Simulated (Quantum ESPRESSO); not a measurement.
# Dielectric-response calculation of Lu2SeO2 (P1, 5 atoms in the cell) at several settings

```
CELL_PARAMETERS angstrom
      3.71608     0.00000     0.00000
     -1.85804     3.21822     0.00000
      0.00000     0.00000     6.64684
ATOMIC_POSITIONS crystal
  Lu 0.28772 0.62510 0.28422
  Lu 0.66975 0.35473 0.69659
  Se 0.01217 0.00636 0.00322
  O  0.33540 0.66392 0.64857
  O  0.69497 0.34990 0.36740
```

Base: Quantum ESPRESSO with PBEsol, PSlibrary PAW (PBE) pseudopotentials. Its settings: ecutwfc = 55 Ry; ecutrho = 440 Ry; occupations = fixed; input_dft = pbesol; K_POINTS = automatic 5 5 3 1 1 1; nbnd = 24; conv_thr = 1e-11 Ry; mixing_beta = 0.7. Starting volume 15.90 Å³ per atom.

Each line gives the change from the base single point and the result:

- K_POINTS: automatic 5 5 3 1 1 1 → automatic 4 4 2 1 1 1; ph.x.tr2_ph: default → 1e-14; ph.x.trans: default → false; ph.x.epsil: default → true; ph.x.zeu: default → true: pressure -2.08 GPa; largest force (vector length) 2.160 eV/Å; ε∞ at this k-point mesh, which may be far from converged in small-gap cells (xx, yy, zz) 5.65, 5.42, 5.26; Born charges at this mesh (mean of the diagonal, e) Lu 3.64, Lu 3.75, Se -1.98, O -2.66, O -2.75.
- K_POINTS: automatic 5 5 3 1 1 1 → automatic 3 3 2 1 1 1; ph.x.tr2_ph: default → 1e-14; ph.x.trans: default → false; ph.x.epsil: default → true; ph.x.zeu: default → true: pressure -2.13 GPa; largest force (vector length) 2.160 eV/Å; ε∞ at this k-point mesh, which may be far from converged in small-gap cells (xx, yy, zz) 5.58, 5.34, 5.25; Born charges at this mesh (mean of the diagonal, e) Lu 3.61, Lu 3.73, Se -1.89, O -2.68, O -2.77.

The starting cell comes from a database of computed structures (which also holds hypothetical and non-ambient phases and stackings), without a prior relaxation at this level. Its atoms were displaced at random from the sites of space group no. 164. In the base run, forces exceed 1 eV/Å.

Frequencies and response belong to this unrelaxed cell, and polar modes hold no LO-TO splitting.

Left out of this page: 1 run of the series stopped by limits of time or memory.
